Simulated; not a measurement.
C$_{2}$H$_{10}$AlAsO (SMILES [AsH3].[CH3][Al]([CH3])[OH]), singlet, at a GFN2-xTB geometry (such geometries of metal compounds can be far from the true shape); CAM-B3LYP/def2-TZVPP run with an electronic-structure code.

The program was given this input:
Input for the program:
```yaml
crystal:
  periodic: [false, false, false]
  atoms:
    - {symbol: Al, position_ang: [0.03685326, 0.73478377, 1.11514290]}
    - {symbol: C, position_ang: [2.02803861, 0.90593480, 1.04108278]}
    - {symbol: H, position_ang: [2.52374635, -0.02649224, 1.32385406]}
    - {symbol: H, position_ang: [2.43257500, 1.68208653, 1.69520404]}
    - {symbol: H, position_ang: [2.36390006, 1.15274290, 0.02626179]}
    - {symbol: C, position_ang: [-0.90422345, -0.67339403, 2.17863082]}
    - {symbol: H, position_ang: [-1.76576443, -1.07151198, 1.62833271]}
    - {symbol: H, position_ang: [-1.28938067, -0.32257465, 3.13910752]}
    - {symbol: H, position_ang: [-0.24719286, -1.51893190, 2.39881817]}
    - {symbol: O, position_ang: [-0.87492709, 1.90946547, 0.39572691]}
    - {symbol: H, position_ang: [-1.39150975, 2.63019190, 0.06475916]}
    - {symbol: As, position_ang: [-0.04932958, -0.80662138, -1.24703978]}
    - {symbol: H, position_ang: [0.03704457, -1.79297468, -2.39380854]}
    - {symbol: H, position_ang: [0.24719947, 0.30336019, -2.19552116]}
    - {symbol: H, position_ang: [-1.50530825, -0.64054793, -1.51564955]}
basis:
  gaussian:
    orbitals: def2-TZVPP
hamiltonian:
  xc: cam_b3lyp
```

It wrote (shortened):

```
Functional definition: CAM-B3LYP
1798 factors; their error is unknown
459 factors; integrals over basis functions are off by at most 1.3e-5 eV
mean field evaluation 1: about -71713.9765 eV, gradient 8.4e1 eV
mean field evaluation 2: about -71709.2406 eV, gradient 9.7e1 eV
mean field evaluation 4: about -71727.2919 eV, gradient 3.5e0 eV
mean field evaluation 8: about -71727.3152 eV, gradient 1.3e-1 eV
mean field evaluation 16: about -71727.5027 eV, gradient 1.4e-4 eV
mean field -71727.50270652 eV, -2635.9371058172 hartree, gradient 2.8e-5 eV, S^2 0.000000; 0 other end points of the search recorded, 0 dependent functions left out
reference -71727.50287743 eV, -2635.9371120979 hartree; 38, 38 occupied and 285, 285 virtual orbitals, 1798 factors
Total energy: -71727.50287743 eV, -2635.9371120979 hartree
```
